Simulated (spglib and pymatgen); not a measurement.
**Ca$_{4}$P$_{7}$Ir$_{8}$: one structure**

```
CELL_PARAMETERS angstrom
     12.55887     0.00000     0.00000
      0.00000     3.95752     0.00000
     -2.03024     0.00000    12.93410
ATOMIC_POSITIONS crystal
  Ca 0.78580 0.75000 0.43440
  Ca 0.21420 0.25000 0.56560
  Ca 0.48550 0.75000 0.29130
  Ca 0.51450 0.25000 0.70870
  Ca 0.71650 0.75000 0.10570
  Ca 0.28350 0.25000 0.89430
  Ca 0.10340 0.25000 0.20770
  Ca 0.89660 0.75000 0.79230
  P  0.90910 0.25000 0.58770
  P  0.09090 0.75000 0.41230
  P  0.47140 0.75000 0.87190
  P  0.52860 0.25000 0.12810
  P  0.74140 0.25000 0.92030
  P  0.25860 0.75000 0.07970
  P  0.15500 0.75000 0.71910
  P  0.84500 0.25000 0.28090
  P  0.05620 0.25000 0.90100
  P  0.94380 0.75000 0.09900
  P  0.30980 0.25000 0.31210
  P  0.69020 0.75000 0.68790
  P  0.61030 0.25000 0.43800
  P  0.38970 0.75000 0.56200
  Ir 0.98580 0.25000 0.42500
  Ir 0.01420 0.75000 0.57500
  Ir 0.66320 0.25000 0.27310
  Ir 0.33680 0.75000 0.72690
  Ir 0.55400 0.25000 0.95150
  Ir 0.44600 0.75000 0.04850
  Ir 0.06140 0.25000 0.72650
  Ir 0.93860 0.75000 0.27350
  Ir 0.42320 0.25000 0.47230
  Ir 0.57680 0.75000 0.52770
  Ir 0.91680 0.25000 0.00120
  Ir 0.08320 0.75000 0.99880
  Ir 0.72900 0.25000 0.60430
  Ir 0.27100 0.75000 0.39570
  Ir 0.33890 0.25000 0.14210
  Ir 0.66110 0.75000 0.85790
```

### Question
Determine the space group and list the independent atoms.

### Answer
Monoclinic, point group 2/m, Pearson symbol mP38; the primitive cell holds 38 atoms. Sites, in one of the equivalent choices of origin:

Space group P2₁/m (No. 11); a = 12.559 Å, b = 3.958 Å, c = 13.092 Å, α = γ = 90.00°, β = 98.92°

```
atom  site  symmetry       x       y       z
----  ----  --------  ------  ------  ------
Ca      2e         m  0.2142  0.2500  0.5656
Ca      2e         m  0.5145  0.2500  0.7087
Ca      2e         m  0.2835  0.2500  0.8943
Ca      2e         m  0.1034  0.2500  0.2077
P       2e         m  0.0909  0.7500  0.4123
P       2e         m  0.5286  0.2500  0.1281
P       2e         m  0.2586  0.7500  0.0797
P       2e         m  0.8450  0.2500  0.2809
P       2e         m  0.0562  0.2500  0.9010
P       2e         m  0.3098  0.2500  0.3121
P       2e         m  0.6103  0.2500  0.4380
Ir      2e         m  0.0142  0.7500  0.5750
Ir      2e         m  0.6632  0.2500  0.2731
Ir      2e         m  0.4460  0.7500  0.0485
Ir      2e         m  0.0614  0.2500  0.7265
Ir      2e         m  0.4232  0.2500  0.4723
Ir      2e         m  0.9168  0.2500  0.0012
Ir      2e         m  0.2710  0.7500  0.3957
Ir      2e         m  0.3389  0.2500  0.1421
```

Coordinates from mp-31233 of the Materials Project (computed, not measured). (spglib and pymatgen; tolerance 0.01 Å.)
